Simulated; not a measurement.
This concerns the formation energy of the neutral V_N in TiN (rock salt, Fm-3m). Reaction: 27 TiN (rock salt) → cell A + 1/2 N2 (gas).

Cell A: a supercell of 54 sites of TiN (rock salt, Fm-3m) with one empty N site amid 6 Ti; partly filled levels (a metallic host or states in the gap) with PBE; spin state with PBE: run without spin, k-point mesh 3×3×3.
```
CELL_PARAMETERS angstrom
      9.00931     0.00000     0.00000
      4.50466     7.80229     0.00000
      4.50466     2.60076     7.35607
ATOMIC_POSITIONS crystal
  Ti 0.00000 0.00000 0.00000
  N  0.16738 0.16738 0.16738
  Ti 0.00000 0.00000 0.33435
  N  0.16738 0.16738 0.49786
  Ti 0.00000 0.00000 0.66565
  N  0.16652 0.16652 0.83348
  Ti 0.00000 0.33435 0.00000
  N  0.16738 0.49786 0.16738
  Ti 0.99786 0.33405 0.33405
  N  0.16821 0.50000 0.50000
  Ti 0.00000 0.33435 0.66565
  N  0.16821 0.50000 0.83179
  Ti 0.00000 0.66565 0.00000
  N  0.16652 0.83348 0.16652
  Ti 0.00000 0.66565 0.33435
  N  0.16821 0.83179 0.50000
  Ti 0.00214 0.66595 0.66595
  N  0.16652 0.83348 0.83348
  Ti 0.33435 0.00000 0.00000
  N  0.49786 0.16738 0.16738
  Ti 0.33405 0.99786 0.33405
  N  0.50000 0.16821 0.50000
  Ti 0.33435 0.00000 0.66565
  N  0.50000 0.16821 0.83179
  Ti 0.33405 0.33405 0.99786
  N  0.50000 0.50000 0.16821
  Ti 0.33405 0.33405 0.33405
  Ti 0.32618 0.32618 0.67382
  N  0.50000 0.50000 0.83179
  Ti 0.33435 0.66565 0.00000
  N  0.50000 0.83179 0.16821
  Ti 0.32618 0.67382 0.32618
  N  0.50000 0.83179 0.50000
  Ti 0.32618 0.67382 0.67382
  N  0.50214 0.83262 0.83262
  Ti 0.66565 0.00000 0.00000
  N  0.83348 0.16652 0.16652
  Ti 0.66565 0.00000 0.33435
  N  0.83179 0.16821 0.50000
  Ti 0.66595 0.00214 0.66595
  N  0.83348 0.16652 0.83348
  Ti 0.66565 0.33435 0.00000
  N  0.83179 0.50000 0.16821
  Ti 0.67382 0.32618 0.32618
  N  0.83179 0.50000 0.50000
  Ti 0.67382 0.32618 0.67382
  N  0.83262 0.50214 0.83262
  Ti 0.66595 0.66595 0.00214
  N  0.83348 0.83348 0.16652
  Ti 0.67382 0.67382 0.32618
  N  0.83262 0.83262 0.50214
  Ti 0.66595 0.66595 0.66595
  N  0.83262 0.83262 0.83262
```

Reference: TiN (rock salt, Fm-3m), 54 atoms in the cell, a perfect crystal on lattice vectors that match the other cells'; metallic (partly filled levels) with PBE; spin state with PBE: run without spin, k-point mesh 3×3×3 on the run's own vectors.

Reference: an isolated N2 molecule (singlet) in a box of 11 × 11 × 13 Å.

All numbers come from an electronic-structure code, plane waves with PAW, the program's default PAW set, cutoff 420 eV. The structures are at rest with PBE, within the held lattices. Neutral cells; Fermi-Dirac smearing of at most 0.05 eV in the solids, energies taken to zero width. Larger cells are relaxed from a start prepared with the learned potential CHGNet, on a coarser mesh till forces fall under 0.03 eV/Å, which some starts already meet. A dispersion term (D3(BJ), or D4 for r2SCAN) was computed beside these levels and is taken off wherever the name lacks it. Nuclei at rest; no vibrational terms. No structure search was made; lower ones may exist. No correction for cell size. Mesh and cell size may move defect energies by 0.1 eV or more. The value holds for the reservoirs listed; other chemical potentials shift it. Cell A has symmetry Fm-3m and got no random move, so less symmetric positions, which may lie lower, weren't tried.

Question: What value does PBE give?

Answer: 2.63 eV, for 27 TiN (rock salt) → cell A + 1/2 N2 (gas).
